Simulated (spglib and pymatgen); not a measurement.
Space group P-62m (No. 189); a = b = 7.131 Å, c = 4.049 Å, α = β = 90.00°, γ = 120.00°

```
atom  site  symmetry       x       y       z
----  ----  --------  ------  ------  ------
Sm      3g       m2m  0.4168  0.4168  0.5000
Al      3f       m2m  0.0000  0.2289  0.0000
Cu      1b      -62m  0.0000  0.0000  0.5000
Cu      2c      -6..  0.3333  0.6667  0.0000
```

### Question
Expand the sites to the full conventional cell.

### Answer
9 atoms, in fractional coordinates:

| atom | x | y | z |
|---|---|---|---|
| Sm | 0.0000 | 0.5832 | 0.5000 |
| Sm | 0.4168 | 0.4168 | 0.5000 |
| Sm | 0.5832 | 0.0000 | 0.5000 |
| Al | 0.0000 | 0.2289 | 0.0000 |
| Al | 0.2289 | 0.0000 | 0.0000 |
| Al | 0.7711 | 0.7711 | 0.0000 |
| Cu | 0.0000 | 0.0000 | 0.5000 |
| Cu | 0.3333 | 0.6667 | 0.0000 |
| Cu | 0.6667 | 0.3333 | 0.0000 |

The structure is the DFT-relaxed one (GGA, GGA+U or r2SCAN) of Materials Project entry mp-979972. (spglib and pymatgen; tolerance 0.01 Å.)
